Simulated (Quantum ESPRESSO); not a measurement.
Converging the plane-wave cutoff: CaCl2 (P2, 6 atoms in the cell)

```
CaCl2
1.0
    6.33029     0.00000     0.00000
    0.00000     6.48507     0.00000
    0.00000     0.00000     4.19133
Ca Cl
2 4
Direct
  0.50000   0.50000   0.51193
  0.00000   0.00000   0.00000
  0.78189   0.17534   0.50000
  0.21811   0.82466   0.50000
  0.28189   0.32466   0.00000
  0.71811   0.67534   0.00000
```

Method of the run: PBEsol, GBRV 1.5 ultrasoft (PBESOL) pseudopotentials (plane waves; Quantum ESPRESSO).

Base settings: ecutwfc = 40 Ry; ecutrho = 200 Ry; occupations = fixed; potentials = {Ca: ca_pbesol_v1.uspp.F.UPF, Cl: cl_pbesol_v1.4.uspp.F.UPF}; K_POINTS = automatic 2 2 2 0 0 0; nbnd = 28; conv_thr = 1e-08 Ry; mixing_beta = 0.5.

Moved along: ecutrho.

The second cell is the first with its lattice scaled by 0.98.

The mesh stays at the base's, so the ladder's end is converged at best in this setting alone.

Only quantities that move along the ladder and can be compared are tabulated; the gap is left out on so coarse a mesh.

The count of work is k-points × plane waves × bands × iterations; it is no time. 

The starting cell comes from a database of computed structures (which also holds hypothetical and non-ambient phases and stackings), without a prior relaxation at this level. Its lattice was rescaled by up to half a per cent. One atom was moved a little off its site on purpose. The mesh is very coarse (it stands for a supercell whose shortest vector is 8 Å): a converged loop gives no converged values here.

```tsv
ecutwfc	free energy less the last step's (meV/atom)	energy of the compressed cell less the first (meV/atom)	pressure (GPa)	largest difference of a force vector from the last step's (eV/Å)	count of work / last
14 Ry	1319.83	54.23	-28.98	0.067	0.057
16 Ry	593.39	-2.73	-14.93	0.028	0.068
18 Ry	266.80	1.74	-7.81	0.013	0.073
20 Ry	134.16	-0.45	-4.58	0.007	0.085
22 Ry	72.07	-1.72	-2.98	0.008	0.098
24 Ry	41.23	-2.32	-2.23	0.005	0.11
28 Ry	14.33	-2.05	-1.64	0.004	0.14
32 Ry	5.07	-2.46	-1.39	0.001	0.17
36 Ry	2.52	-2.35	-1.27	0.001	0.21
40 Ry	2.15	-2.34	-1.25	0.001	0.24
44 Ry	1.92	-2.35	-1.26	0.001	0.28
48 Ry	1.47	-2.34	-1.26	0.001	0.32
54 Ry	0.89	-2.34	-1.25	0.001	0.38
60 Ry	0.66	-2.35	-1.25	0.000	0.44
70 Ry	0.47	-2.36	-1.25	0.000	0.56
80 Ry	0.29	-2.35	-1.25	0.001	0.68
96 Ry	0.00	-2.36	-1.25	0.000	1.0
```

State of the free energy at the end of the ladder: still drifting one way, by 0.47 meV/atom over the last two steps, so the last step is no safe reference.

Coarsest ecutwfc that holds the pressure within 0.05 GPa of the last step, with all finer ones: 36 Ry, at 0.21 of the last step's count of work; the step before is off by 0.14 GPa.

Coarsest ecutwfc that holds the energy of the compressed cell less the first within 1 meV/atom of the last step, with all finer ones: 22 Ry, at 0.098 of the last step's count of work; the step before is off by 1.9 meV/atom.

The energy difference between the two cells stays within 1 meV/atom of the last step's from 22 Ry on, the total only from 54 Ry on: much of the error is common to both cells and cancels.

At the lowest cutoff the pressure lies 27.7 GPa under the last step's, the usual sign of Pulay stress in an incomplete plane-wave basis.
